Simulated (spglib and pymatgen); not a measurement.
Space group I4/mmm (No. 139); a = 3.841 Å, b = 3.841 Å, c = 9.667 Å, α = 90.00°, β = 90.00°, γ = 90.00°

```json
[
 {"atom": "Ho", "site": "2a", "symmetry": "4/mmm", "x": "0.0000", "y": "0.0000", "z": "0.0000"},
 {"atom": "Co", "site": "4d", "symmetry": "-4m2", "x": "0.0000", "y": "0.5000", "z": "0.2500"},
 {"atom": "Si", "site": "4e", "symmetry": "4mm", "x": "0.0000", "y": "0.0000", "z": "0.3714"}
]
```

List the strongest reflections for Fe Kα radiation (λ = 1.93735 Å).

Simulated powder pattern, Fe Kα, λ = 1.93735 Å (kinematic, ideal powder, no thermal factors, no anomalous dispersion; the 30 strongest lines at most, above 1 %, up to 2θ = 90°):

```
2θ (°)  I/Imax (%)    hkl
------  ----------  -----
23.12          2.0  (002)
31.49           56  (101)
41.79          8.5  (110)
46.21           59  (103)
47.26           17  (004)
48.30          100  (112)
60.58           38  (200)
68.24           18  (105)
69.89           14  (211)
79.44           27  (213)
80.22           16  (204)
88.70           21  (116)
```

Structure: Materials Project mp-5835, relaxed with DFT. (spglib and pymatgen; tolerance 0.01 Å.)
